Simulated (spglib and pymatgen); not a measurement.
```yaml
crystal:
  lattice:
    - [8.98163, 0.00000, 0.00000]
    - [-4.49082, 7.77832, 0.00000]
    - [0.00000, 0.00000, 6.52176]
  atoms:
    - { symbol: Ho, position: [0.33333, 0.66667, 0.50000] }
    - { symbol: Ho, position: [0.66667, 0.33333, 0.50000] }
    - { symbol: Ho, position: [0.66667, 0.33333, 0.00000] }
    - { symbol: Ho, position: [0.33333, 0.66667, 0.00000] }
    - { symbol: Ho, position: [0.76329, 0.00000, 0.25000] }
    - { symbol: Ho, position: [0.23671, 0.00000, 0.75000] }
    - { symbol: Ho, position: [0.76329, 0.76329, 0.75000] }
    - { symbol: Ho, position: [0.23671, 0.23671, 0.25000] }
    - { symbol: Ho, position: [0.00000, 0.76329, 0.25000] }
    - { symbol: Ho, position: [0.00000, 0.23671, 0.75000] }
    - { symbol: In, position: [0.40197, 0.00000, 0.25000] }
    - { symbol: In, position: [0.59803, 0.00000, 0.75000] }
    - { symbol: In, position: [0.40197, 0.40197, 0.75000] }
    - { symbol: In, position: [0.59803, 0.59803, 0.25000] }
    - { symbol: In, position: [0.00000, 0.40197, 0.25000] }
    - { symbol: In, position: [0.00000, 0.59803, 0.75000] }
```

Give the reciprocal lattice vectors (with 2π) and the volume of the Brillouin zone.

rows in 1/Å:
```
0.6996  0.4039  0.0000
0.0000  0.8078  0.0000
0.0000  0.0000  0.9634
```

Zone volume 0.5444 Å⁻³.

Reduce the Γ-centred 4×4×4 Monkhorst–Pack mesh by symmetry and time reversal: how many points are left?

12 of 64.

Give a standard band path and its points in this reciprocal basis.

Several could match; the one computed here: the path of Hinuma et al. (seekpath, lattice type hP2): Γ–M, M–K, K–Γ, Γ–A, A–L, L–H, H–A, L–M, H–K.

| point | k1 | k2 | k3 |
|---|---|---|---|
| Γ | 0.0000 | 0.0000 | 0.0000 |
| M | 0.5000 | 0.0000 | 0.0000 |
| K | 0.3333 | 0.3333 | 0.0000 |
| A | 0.0000 | 0.0000 | 0.5000 |
| L | 0.5000 | 0.0000 | 0.5000 |
| H | 0.3333 | 0.3333 | 0.5000 |

Structure: Materials Project mp-1188417, relaxed with DFT. Worked out with spglib and pymatgen to 0.01 Å.
